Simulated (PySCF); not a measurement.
Gas-phase reaction: SnH4 + 2 H2O ⇌ Sn(OH)2 + 6 H

Energies from PySCF, thermal terms from the rigid-rotor harmonic-oscillator model, ideal gas at 1 bar. † marks an energy on the PBE0/def2-TZVP geometry and frequencies; other levels use their own. MP2 and CCSD(T) freeze the core. Open shells (unrestricted): H (multiplicity 2); the rest are closed-shell singlets. B3LYP is the form with VWN-RPA correlation. Sn: scalar-relativistic def2 core potential, no spin-orbit coupling. Sn(OH)2: computed as isolated molecules; such fragments, hydroxides, amides, oligomers or adducts are transient or little studied in the gas. MP2 isn't extrapolated to the basis-set limit. CCSD(T) isn't extrapolated to the basis-set limit.

| level | ΔH°(298 K), kJ |
|---|---|
| B3LYP/def2-TZVP† | ___ |
| BLYP/def2-TZVP† | 1185 |
| CCSD(T)/def2-TZVPP† | ___ |
| MP2/def2-SVP† | ___ |
| PBE/def2-SVP | 1156 |
| PBE/def2-TZVP† | 1164 |
| PBE0/def2-SVP† | 1197 |
| r2SCAN/def2-TZVP† | 1203 |
| ωB97M-V/def2-TZVP† | ___ |

Task: Fill in the missing entries.

Result: 
- B3LYP/def2-TZVP†, ΔH°(298 K), kJ: 1228
- CCSD(T)/def2-TZVPP†, ΔH°(298 K), kJ: 1250
- MP2/def2-SVP†, ΔH°(298 K), kJ: 1130
- ωB97M-V/def2-TZVP†, ΔH°(298 K), kJ: 1231
